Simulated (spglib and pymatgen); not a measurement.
Hg2MoO4: one structure

```
Hg2MoO4
1.0
    4.39589    -5.87293     0.00000
    4.39589     5.87293     0.00000
   -2.08349     0.00000     4.46608
Hg Mo O
4 2 8
Direct
  0.46673   0.24887   0.01941
  0.53327   0.75113   0.98059
  0.75113   0.53327   0.48059
  0.24887   0.46673   0.51941
  0.89931   0.10069   0.75000
  0.10069   0.89931   0.25000
  0.33299   0.94767   0.19765
  0.66701   0.05233   0.80235
  0.05233   0.66701   0.30235
  0.94767   0.33299   0.69765
  0.81714   0.91382   0.35684
  0.18286   0.08618   0.64316
  0.08618   0.18286   0.14316
  0.91382   0.81714   0.85684
```

Q: Compute the reciprocal basis b1, b2, b3 (a_i·b_j = 2π δ_ij).

A: rows in 1/Å:
```
 0.7147  -0.5349   0.3334
 0.7147   0.5349   0.3334
 0.0000   0.0000   1.4069
```

Zone volume 1.076 Å⁻³.

Q: How many irreducible k-points remain of a Γ-centred 6×6×8 mesh, with time reversal?

A: 89 of 288.

Structure: Materials Project mp-558802, relaxed with DFT. Analysis: spglib and pymatgen, 0.01 Å.
